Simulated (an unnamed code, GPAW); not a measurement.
# 1T-SnTe2 under 1T-VClI, AB: simulated STM images, part 2 of 3

Wanted: filled- and empty-state images of 1T-SnTe2 under 1T-VClI, AB, with its work function.

GPAW 26.7.0 and the unnamed code; unnamed-code plane waves; layer without images along its normal, relaxation of atoms and in-plane cell, with D3(BJ) dispersion (the session's first sound run).

So far. Step 2 (Relaxing the atoms): The relaxation lowered the energy of the cell by 2.01 eV.

**3. Plane waves, PBE**

With the geometry fixed, the planar mean of the potential gives the vacuum level on each side.

This step: GPAW, PAW setups; slab in vacuum (GPAW 26.7.0).

The cell differs from the one that the last finished run ended in (c 42.516 → 25.845 Å).

run.py reads:

```python
import json
import numpy as np
from ase import Atoms
from ase.dft.stm import STM
from gpaw import GPAW, PW

slab = Atoms(
    ['Te', 'Sn', 'Te', 'I', 'V', 'Cl'],
    positions=[
        [1.98587, 1.14654, 8.00000],
        [-0.00000, 0.00000, 9.82345],
        [-0.00000, 2.29308, 11.64818],
        [0.00000, -0.00000, 15.04328],
        [-0.00000, 2.29308, 16.65048],
        [1.98587, 1.14654, 17.84497]],
    cell=[[3.97173, 0.0, 0.0], [-1.98587, 3.43962, -0.0], [0.0, -0.0, 25.845]],
    pbc=[True, True, False],
    magmoms=[0.0, 0.0, 0.0, 0.0, 1.0, 0.0])

slab.calc = GPAW(mode=PW(400), xc='PBE', kpts={'size': (9, 9, 1), 'gamma': True},
                 occupations={'name': 'fermi-dirac', 'width': 0.05}, nbands='200%',
                 convergence={'density': 1e-05}, maxiter=200,
                 poissonsolver={'dipolelayer': 'xy'},
                 symmetry={'tolerance': 1e-3}, txt='slab.txt')
result = {}
energy = slab.get_potential_energy()
fermi = slab.calc.get_fermi_level()
v = slab.calc.get_electrostatic_potential().mean((0, 1)) - fermi
n = slab.calc.get_pseudo_density().mean((0, 1))
L = slab.cell[2, 2]
z = np.arange(len(v)) * L / len(v)
low, high = slab.positions[:, 2].min(), slab.positions[:, 2].max()
below, above = np.interp([low - 5.8, high + 5.8], z, v)
slopes = [np.interp(x, z, np.gradient(v, z)) for x in (low - 5.8, high + 5.8)]
eps = np.array([[slab.calc.get_eigenvalues(k, s) for k in range(len(slab.calc.get_ibz_k_points()))]
                for s in range(slab.calc.get_number_of_spins())]) - fermi
top, bottom = eps[eps < 0].max(), eps[eps > 0].min()
dipole = slab.get_dipole_moment()[2]
print(f'energy {energy:.4f} eV, Fermi level {fermi:.4f} eV, dipole {dipole:.5f} e A')
print(f'potential 5.8 A off the faces, from the Fermi level: lower {below:.4f} eV, upper {above:.4f} eV')
print(f'slope of the potential there: lower {slopes[0]:.5f}, upper {slopes[1]:.5f} eV/A')
print(f'nearest levels on the mesh: {top:.4f} and {bottom:.4f} eV')
print('magnetic moment', round(slab.get_magnetic_moment(), 3))
result.update(energy=energy, fermi=fermi, dipole=dipole, below=below, above=above, slopes=slopes, edges=[top, bottom],
              z=z.tolist(), v=v.tolist(), n=n.tolist(), positions=slab.positions.tolist(),
              forces=slab.get_forces(apply_constraint=False).tolist(), moments=slab.get_magnetic_moments().tolist())

# Images need the states of the whole zone, up to time reversal
slab.calc = slab.calc.fixed_density(symmetry={'point_group': False}, txt='states.txt',
                                    convergence={'bands': 'CBM+2.3'})
stm = STM(slab)
result['stm'] = []
for bias in [-1.5, 2.0]:
    height = high + 3.5
    current = stm.get_averaged_current(bias, height)
    x, y, h = stm.scan(bias, current)
    i, f = divmod(height / L * stm.ldos.shape[2], 1)
    I = abs((1 - f) * stm.ldos[:, :, int(i)] + f * stm.ldos[:, :, int(i) + 1])
    print(f'bias {bias} V: mean current at 3.5 A {current:.4e}, corrugation {np.ptp(h):.4f} A')
    result['stm'].append(dict(bias=bias, current=current, h=(h - high).tolist(), I=I.tolist()))
json.dump(result, open('result.json', 'w'))
```

Launch:

```sh
$ OMP_NUM_THREADS=1 OPENBLAS_NUM_THREADS=1 python run.py
```

The log of the run:

```text
energy -24.5029 eV, Fermi level 0.2971 eV, dipole -0.00413 e A
potential 5.8 A off the faces, from the Fermi level: lower 4.7753 eV, upper 4.8209 eV
slope of the potential there: lower 0.00002, upper -0.00003 eV/A
nearest levels on the mesh: -0.1281 and 0.0372 eV
magnetic moment 2.972
bias -1.5 V: mean current at 3.5 A 2.9746e-06, corrugation 0.5040 A
bias 2.0 V: mean current at 3.5 A 1.3987e-05, corrugation 0.1004 A
```

This step gave:

- dipole along the normal: -0.004128 e·Å
- levels nearest the Fermi level on the mesh: -0.1281, 0.03717 eV from the Fermi level
- upper work function: 4.821 eV
- lower work function: 4.775 eV
- site moments: -2.22e-4, 4.23e-4, -0.001073, -0.04540, 2.520, -0.008222 μB
- corrugation -1.5: 0.5040 Å
- corrugation 2: 0.1004 Å
- sum of the site moments: 2.466 μB

The electrostatic potential energy of an electron (without an applied field's), less the Fermi level, planar mean oscillates, so the rows of the table below give means over windows of 1 Å about each position, cut where the curve ends. Its maxima inside the range that stand out by 2 % of the span (Å: eV): 8.9: -3.09, 10.8: -3.14, 13.4: 3.72, 15.9: -4.03, 17.2: -5.51. Its minima: 8.0: -15.5, 9.8: -13.7, 11.6: -15.6, 15.1: -17.1, 16.7: -8.65, 17.8: -12.0.

Electrostatic potential energy of an electron (without an applied field's), less the Fermi level, planar mean against z; means over each step:

```tsv
z (Å)	electrostatic potential energy of an electron (without an applied field's), less the Fermi level, planar mean (eV)
0	4.78
1	4.78
2	4.78
3	4.78
4	4.77
5	4.76
6	4.50
7	0.668
8	-12.0
9	-5.20
10	-10.4
11	-6.71
12	-9.14
13	2.81
14	0.707
15	-13.2
16	-5.79
17	-7.12
18	-7.26
19	3.67
20	4.78
21	4.82
22	4.82
23	4.82
24	4.82
25	4.82
```

The pseudo valence density, planar mean oscillates, so the rows of the table below give means over windows of 1 Å about each position, cut where the curve ends. Its maxima inside the range that stand out by 2 % of the span (Å: e/Å³): 7.5: 0.238, 9.9: 1.03, 12.1: 0.231, 14.6: 0.273, 16.6: 1.13. Its minima: 8.0: 0.0879, 11.6: 0.0893, 13.4: 0.0391, 15.1: 0.146.

Table of pseudo valence density, planar mean by z; means over each step:

```tsv
z (Å)	pseudo valence density, planar mean (e/Å³)
4	4.5e-5
5	7.6e-4
6	0.0122
7	0.129
8	0.178
9	0.348
10	0.728
11	0.263
12	0.176
13	0.0752
14	0.136
15	0.226
16	0.468
17	0.728
18	0.339
19	0.0691
20	0.00272
21	9.8e-5
```

Tip height over the top atom over a1 and a2. Sample bias -1.5 V, constant current at the mean current 3.5 Å over the top atom.

Ten even steps from '0' (3.25 Å) to '9' (3.75 Å):
```
00012334455443321000
00112333444333211000
11122323333232211111
22223222222232222232
33322222222223333333
43322222222233444444
54332222223345555555
54432222234456666666
65432222345677777777
65432223456778888877
64322223467888998887
54333334577899999877
53322335678899998876
43222345678999998765
32112345678999987654
21112345678898876543
10012345678888765432
00013345677877654331
00012345677776543210
00012345566655432100
```
Columns: a1 from 0 to 0.95; rows upwards: a2 from 0 to 0.95.

Local density of states summed over the bias window over a1 and a2. Sample bias -1.5 V, constant height 3.5 Å over the top atom.

Values in units of 1e-6 arbitrary, 12 rows by 16 columns, each cell a mean:
```
1.6 1.7 2.0 2.2 2.4 2.6 2.8 2.9 2.9 2.7 2.5 2.4 2.1 1.9 1.7 1.6
2.0 2.0 2.1 2.2 2.2 2.2 2.3 2.4 2.3 2.3 2.3 2.2 2.1 2.0 2.0 2.0
2.4 2.3 2.3 2.2 2.1 2.1 2.2 2.1 2.1 2.2 2.3 2.3 2.4 2.4 2.5 2.4
2.8 2.6 2.3 2.1 2.1 2.3 2.2 2.1 2.2 2.4 2.7 2.8 2.9 3.0 3.0 2.9
3.2 2.8 2.4 2.2 2.2 2.2 2.2 2.3 2.7 3.1 3.4 3.6 3.8 3.8 3.7 3.5
3.4 2.9 2.4 2.1 2.0 2.1 2.4 2.8 3.5 4.0 4.3 4.6 4.8 4.6 4.4 4.0
3.3 2.7 2.3 2.2 2.2 2.4 2.9 3.5 4.3 4.7 5.0 5.2 5.2 5.0 4.6 4.0
2.9 2.5 2.3 2.3 2.4 2.7 3.3 4.0 4.7 5.1 5.3 5.3 5.2 4.9 4.3 3.6
2.5 2.2 2.1 2.2 2.5 2.9 3.5 4.3 5.0 5.2 5.3 5.2 5.0 4.4 3.6 3.0
2.1 1.9 2.0 2.2 2.6 3.0 3.6 4.3 4.8 5.0 4.9 4.7 4.1 3.4 2.8 2.5
1.7 1.7 1.9 2.3 2.6 2.9 3.5 4.0 4.4 4.4 4.2 3.8 3.1 2.7 2.4 2.1
1.5 1.6 1.9 2.2 2.5 2.9 3.2 3.6 3.7 3.6 3.3 2.9 2.5 2.3 2.0 1.6
```
Columns: a1 from 0 to 0.95; rows upwards: a2 from 0 to 0.95.

Tip height over the top atom over a1 and a2. Sample bias 2 V, constant current at the mean current 3.5 Å over the top atom.

Ten even steps from '0' (3.45 Å) to '9' (3.55 Å):
```
00112345544554321100
01112345555543211100
01112345665432111000
12222245654222221111
23332344443233323333
44444433344444445554
55555433455555556655
65566434665566666666
54565445654566666666
54554345545677777776
55542245556778888776
65432345666789998766
54322345667899998766
43212345667899987665
22112245667899876654
11111356667888766653
01101356667777666531
00001355666766655310
00001345666666543100
10001245655565421000
```
Columns: a1 from 0 to 0.95; rows upwards: a2 from 0 to 0.95.

Local density of states summed over the bias window over a1 and a2. Sample bias 2 V, constant height 3.5 Å over the top atom.

Ten even steps from '_' (1.26 × 1e-5 arbitrary) to '@' (1.56 × 1e-5 arbitrary):
```
__......::--==++++====++++==--::......__
__..::::::--==++++++++++==--::::::..____
....::..::--==++****++==--::..::....____
..::::::::--==++**++==--::::::::........
::----------========----------::--------
============------================++====
++++++++++==----==++++++++++++++++++++++
++++++****==--==****++++++**++++++++++**
++==++**++====++**++==++****************
====++++==--==++++====++****######****++
++++++==----==++++++++**####%%%%####**++
++++==--::--==++++****##%%@@@@@@%%##****
++==--::::--==++++****##@@@@@@@@##****++
==--::..::--==++++**##%%@@@@@@%%##**++++
::::....::::==++++**##%%@@@@%%##**++++==
....::....--==++++**####%%####**++++==--
__....__..--++++++****####****++++++--..
__..____..--==++++**********++++==--..__
________..--==++++++++++++++++==--..____
________..::==++++++==++++++==::..______
```
Columns: a1 from 0 to 0.95; rows upwards: a2 from 0 to 0.95.

Force by atom:

```tsv
atom	x (eV/Å)	y (eV/Å)	z (eV/Å)	size
Te1	0.0000	0.0000	-0.0715	0.0715
Sn2	0.0000	0.0000	-0.0409	0.0409
Te3	0.0000	0.0000	-0.0472	0.0472
I4	0.0000	0.0000	-0.0012	0.0012
V5	0.0000	0.0000	0.0863	0.0863
Cl6	0.0000	0.0000	0.0751	0.0751
```

The potential is flat to 2.8e-5 eV/Å where it is read, so the vacuum is wide enough. The geometry is the other program's minimum (found with a dispersion term); here the largest force on a free atom is 0.086 eV/Å.

(Part 2 of 3 ends here.)

[Logs are printed without paths, hosts, clocks, repeated set-up lines and the standing remarks that a program may print on its own settings, such as how far it seeks lower states.]

[Hosts, paths, dates, database ids (printed as entryN), source tags and the programs' standing remarks are cut or masked in the printed files.]
